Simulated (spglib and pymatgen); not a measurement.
Space group Pnma (No. 62); a = 10.7185 Å, b = 7.2636 Å, c = 6.5563 Å, α = 90.00°, β = 90.00°, γ = 90.00°

```json
[
 {"atom": "K", "site": "8d", "symmetry": "1", "x": "0.3288", "y": "0.0034", "z": "0.0345"},
 {"atom": "Tb", "site": "4c", "symmetry": ".m.", "x": "0.0028", "y": "0.7500", "z": "0.0660"},
 {"atom": "F", "site": "4c", "symmetry": ".m.", "x": "0.1953", "y": "0.2500", "z": "0.8360"},
 {"atom": "F", "site": "4c", "symmetry": ".m.", "x": "0.3320", "y": "0.2500", "z": "0.3667"},
 {"atom": "F", "site": "4c", "symmetry": ".m.", "x": "0.0115", "y": "0.7500", "z": "0.4004"},
 {"atom": "F", "site": "8d", "symmetry": "1", "x": "0.0776", "y": "0.0347", "z": "0.1481"}
]
```

**Question.** Do the factor-group analysis of the Γ-point phonons.

**Answer.** Point group mmm, 32 atoms in the primitive cell, 96 modes. Γ = 14Ag + 10B1g + 14B2g + 10B3g + 10Au + 14B1u + 10B2u + 14B3u. Acoustic: B1u + B2u + B3u. IR active: 13B1u + 9B2u + 13B3u. Raman active: 14Ag + 10B1g + 14B2g + 10B3g. Silent: 10Au. (Labels as in phonopy's character tables, standard setting.)

The structure is the DFT-relaxed one (GGA, GGA+U or r2SCAN) of Materials Project entry mp-1211691. Worked out with spglib and pymatgen to 0.01 Å.
